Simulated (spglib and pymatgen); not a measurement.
Space group Fm-3m (No. 225); a = b = c = 9.7501 Å, α = β = γ = 90.00°

```csv
atom,site,symmetry,x,y,z
Ba,4a,m-3m,0.0000,0.0000,0.0000
Sr,8c,-43m,0.2500,0.2500,0.2500
Sr,4b,m-3m,0.5000,0.5000,0.5000
```

Q: List all atoms of the conventional cell.

A: 16 atoms, in fractional coordinates:

```json
[
 {"atom": "Ba", "x": "0.0000", "y": "0.0000", "z": "0.0000"},
 {"atom": "Ba", "x": "0.0000", "y": "0.5000", "z": "0.5000"},
 {"atom": "Ba", "x": "0.5000", "y": "0.0000", "z": "0.5000"},
 {"atom": "Ba", "x": "0.5000", "y": "0.5000", "z": "0.0000"},
 {"atom": "Sr", "x": "0.2500", "y": "0.2500", "z": "0.2500"},
 {"atom": "Sr", "x": "0.2500", "y": "0.2500", "z": "0.7500"},
 {"atom": "Sr", "x": "0.2500", "y": "0.7500", "z": "0.2500"},
 {"atom": "Sr", "x": "0.2500", "y": "0.7500", "z": "0.7500"},
 {"atom": "Sr", "x": "0.7500", "y": "0.2500", "z": "0.2500"},
 {"atom": "Sr", "x": "0.7500", "y": "0.2500", "z": "0.7500"},
 {"atom": "Sr", "x": "0.7500", "y": "0.7500", "z": "0.2500"},
 {"atom": "Sr", "x": "0.7500", "y": "0.7500", "z": "0.7500"},
 {"atom": "Sr", "x": "0.0000", "y": "0.0000", "z": "0.5000"},
 {"atom": "Sr", "x": "0.0000", "y": "0.5000", "z": "0.0000"},
 {"atom": "Sr", "x": "0.5000", "y": "0.0000", "z": "0.0000"},
 {"atom": "Sr", "x": "0.5000", "y": "0.5000", "z": "0.5000"}
]
```

The structure is the DFT-relaxed one (GGA, GGA+U or r2SCAN) of Materials Project entry mp-1183324. (spglib and pymatgen; tolerance 0.01 Å.)
